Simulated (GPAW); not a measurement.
Input and output of a self-consistent single point for AlN (F-43m, 2 atoms in the cell) (GPAW).

Computed with PBEsol, GPAW PAW datasets PBEsol (made by gpaw-setup) (plane waves; GPAW).

```
AlN
1.0
    0.00000     2.17460     2.17460
    2.17460     0.00000     2.17460
    2.17460     2.17460     0.00000
Al N
1 1
Cartesian
  0.00000   0.00000   0.00000
  3.26191   3.26191   3.26191
```

Reference input (self-consistent single point, DFT PBE, plane waves, GPAW PAW datasets PBE (gpaw-data 1.0.1)): mode = pw; ecut = 950 eV; xc = PBE; kpts = 9 9 9; mesh shift (steps) = 0 0 0; occupations.name = fermi-dirac; occupations.width = 0 eV; nbands = -8; convergence.forces = 0.001 eV/Å; convergence.bands = -6; symmetry.symmorphic = false; symmetry.tolerance = 0.0005. This run's input differs from it in these lines:

```diff
@@ -13,3 +13,3 @@
 calc = GPAW(mode={'name': 'pw', 'ecut': 950},
-            xc='PBE',
+            xc='PBEsol',
             kpts=(9, 9, 9),
```

Its files differ too (potentials: GPAW PAW datasets PBEsol (made by gpaw-setup)).

Output, abridged:

```
     iter     time        total  log10-change:
                         energy   eigst   dens  force
iter:   1 --:--:--   -17.577544   +0.75
iter:   2 --:--:--   -17.067286   -0.54  -0.57
iter:   3 --:--:--   -15.607081   -1.06  -0.62
iter:   4 --:--:--   -15.581100   -2.14  -1.03
iter:   5 --:--:--   -15.582603   -2.44  -1.22
iter:   6 --:--:--   -15.582907c  -3.79  -2.40
iter:   7 --:--:--   -15.583119c  -3.98  -2.29
iter:   8 --:--:--   -15.582520c  -4.09  -2.47
iter:   9 --:--:--   -15.582518c  -6.58  -3.59
iter:  10 --:--:--   -15.582518c  -7.98c -3.72
iter:  11 --:--:--   -15.582518c  -9.10c -3.69
iter:  12 --:--:--   -15.582521c  -6.16  -3.68
iter:  13 --:--:--   -15.582518c  -6.34  -3.57
iter:  14 --:--:--   -15.582518c  -9.06c -4.03c
iter:  15 --:--:--   -15.582518c  -7.77c -4.08c -15.78c
Converged after 15 iterations.

Dipole moment: (1.159617, 1.159617, 1.159617) |e|*Ang

Energy contributions relative to reference atoms: (reference = -8066.097817)

Kinetic:        +19.797115
Potential:      -17.231513
External:        +0.000000
XC:             -18.255377
Entropy (-ST):   +0.000000
Local:           +0.107257
SIC:             +0.000000
--------------------------
Free energy:    -15.582518
Extrapolated:   -15.582518

Showing only first 2 kpts
 Kpt  Band  Eigenvalues  Occupancy
  0     2      6.00643    2.00000
  0     3      6.00643    2.00000
  0     4     10.26438    0.00000
  0     5     18.59117    0.00000

  1     2      5.74955    2.00000
  1     3      5.74955    2.00000
  1     4     11.27217    0.00000
  1     5     17.85012    0.00000

Fermi level: 7.69359

Gap: 3.374 eV
Transition (v -> c):
   [... lines left out ...]
Direct/indirect transitions are different
Direct gap: 4.258 eV
Transition at: (s=0, k=0, n=3, [0.00, 0.00, 0.00])
Energy (eV): -15.582518

Forces in eV/Ang:
  0 Al    0.00000   -0.00000    0.00000
  1 N     0.00000    0.00000   -0.00000

Stress tensor:
    -0.034960     0.000000     0.000000
     0.000000    -0.034960     0.000000
     0.000000     0.000000    -0.034960
Stress (GPa, Voigt): [-5.6011 -5.6011 -5.6011  0.      0.      0.    ]
```

The run converged in 15 iterations. GPAW prints stress with tension positive. Against the reference run the gap on the mesh goes from 3.501 to 3.374 eV.

At such cutoffs GPAW's stress carries a finite-basis (Pulay) error, which enters relaxed cells too; its log prints stress with tension positive.

The starting cell comes from a database of computed structures (which also holds hypothetical and non-ambient phases and stackings), without a prior relaxation at this level. Its lattice was rescaled by a random factor within 2.5 % of one.
